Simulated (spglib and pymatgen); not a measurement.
# Zr₆CoSn₂ in P-62m

Space group P-62m (No. 189); a = 7.980 Å, b = 7.980 Å, c = 3.496 Å, α = 90.00°, β = 90.00°, γ = 120.00°

```tsv
atom	site	symmetry	x	y	z
Zr	3g	m2m	0.7604	0.7604	0.5000
Zr	3f	m2m	0.0000	0.6030	0.0000
Co	1a	-62m	0.0000	0.0000	0.0000
Sn	2d	-6..	0.3333	0.6667	0.5000
```

Question: List all atoms of the conventional cell.

Answer: 9 atoms, in fractional coordinates:

```tsv
atom	x	y	z
Zr	0.0000	0.2396	0.5000
Zr	0.2396	0.0000	0.5000
Zr	0.7604	0.7604	0.5000
Zr	0.0000	0.6030	0.0000
Zr	0.3970	0.3970	0.0000
Zr	0.6030	0.0000	0.0000
Co	0.0000	0.0000	0.0000
Sn	0.3333	0.6667	0.5000
Sn	0.6667	0.3333	0.5000
```

Coordinates from mp-1206072 of the Materials Project (computed, not measured). Worked out with spglib and pymatgen to 0.01 Å.
